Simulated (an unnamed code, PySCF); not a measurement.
Dissociation curve of GaH, singlet.

Computed with: MRCISD+Q = FIC MRCISD+Q on CASSCF(4,5)/aug-cc-pVQZ, cores with 3d frozen (unnamed code); RKS-B3LYP/3-21G = restricted B3LYP/3-21G (PySCF); RCCSD(T) = CCSD(T) on RHF/aug-cc-pVQZ, cores with 3d frozen in the unnamed code.

Total energies in hartree (comparable only within one method and basis):

| R / Å | MRCISD+Q | RKS-B3LYP/3-21G | RCCSD(T) |
|---|---|---|---|
| 1.27 | -1923.86687 | -1915.93007 | -1923.86612 |
| 1.32 | -1923.88311 | -1915.94342 | -1923.88238 |
| 1.43 | -1923.90666 | -1915.96307 | -1923.90605 |
| 1.50 | -1923.91520 | -1915.97048 | -1923.91471 |
| 1.59 | -1923.92107 | -1915.97586 | -1923.92073 |
| 1.63 | -1923.92226 | -1915.97707 | -1923.92198 |
| 1.68 | -1923.92280 | -1915.97773 | -1923.92259 |
| 1.75 | -1923.92213 | -1915.97732 | -1923.92198 |
| 1.81 | -1923.92052 | -1915.97594 | -1923.92041 |
| 1.82 | -1923.92018 | -1915.97563 | -1923.92008 |
| 1.95 | -1923.91426 | -1915.96996 | -1923.91420 |
| 2.08 | -1923.90656 | -1915.96211 | -1923.90652 |
| 2.28 | -1923.89330 | -1915.94804 | -1923.89323 |
| 2.55 | -1923.87539 | -1915.92845 | -1923.87523 |
| 2.75 | -1923.86323 | -1915.91472 | -1923.86298 |
| 2.99 | -1923.85045 | -1915.89958 | -1923.85013 |
| 3.35 | -1923.83551 | -1915.87980 | -1923.83531 |
| 3.69 | -1923.82601 | -1915.86424 | -1923.82680 |
| 4.13 | -1923.81918 | -1915.84816 | — |
| 4.57 | — | -1915.83605 | — |
| 4.93 | — | -1915.82860 | — |
| 5.89 | — | -1915.81665 | — |
| 6.64 | — | -1915.81229 | — |

A dash means that the run gave no value there, or that the column was ended at a point which the program doubted or which failed a test of continuity chosen for this set; such a test can also cut sound points.

The restricted form behind RKS-B3LYP/3-21G keeps the bonding electrons paired and can't separate into open-shell fragments. The T1 diagnostic of CCSD on the restricted reference of RCCSD(T) exceeds 0.045 at 2.99 to 6.64 Å.
